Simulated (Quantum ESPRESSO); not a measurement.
# Quadrupole interaction in Tl2SnF6 (changed cell)

```
SnTl2F6
1.0
    6.00642     0.00000     0.00000
   -3.00321     5.20171     0.00000
    0.00000     0.00000     4.80758
Tl Sn F
2 1 6
Cartesian
  3.00321   1.73390   1.46881
  0.00000   3.46781   3.33877
  0.00000   0.00000   0.00000
  4.57479   0.82655   3.70751
 -1.57158   4.37516   1.10007
  3.00321   3.54861   3.70751
  0.00000   1.65310   1.10007
  1.43163   0.82655   3.70751
  1.57158   4.37516   1.10007
```
The cell was made here from a computed Materials Project entry: Tl1 and its equivalents moved by 0.04 Å along (0.00, 0.00, -1.00), space group kept. The parent is Tl2SnF6 in P-3m1; whether this form has been observed was not checked. Stability against distortions was not tested.

Convention: |Vzz| is the largest principal value, η_Q = (Vxx − Vyy)/Vzz, |C_Q| = |eQVzz/h|. Cores are frozen. Against all-electron runs on small test molecules, this scheme's |Vzz| missed by −6 to +4 % (−29 % in KF) on F. Tl, Sn had no test against all-electron runs. Spin–orbit coupling is left out, a limit on Tl, Sn.

Q: What do the calculations give at each independent site (field gradients by the PAW reconstruction of the field gradient on a scalar-relativistic PBE ground state (a modified build of Quantum ESPRESSO, JTH datasets), 22.5 Ha, k-mesh 5×5×5 through Γ)?

A: 
```
site                        site symmetry  Vzz (a.u.)   η_Q  ∣C_Q∣ (MHz)
--------------------------  -------------  ----------  ----  -----------
Tl (atoms 1, 2)                        3m       0.082  0.00            –
Sn (atom 3)                           -3m       0.253  0.00            –
F (atoms 4, 5, 6, 7, 8, 9)              m       1.183  0.15            –
```
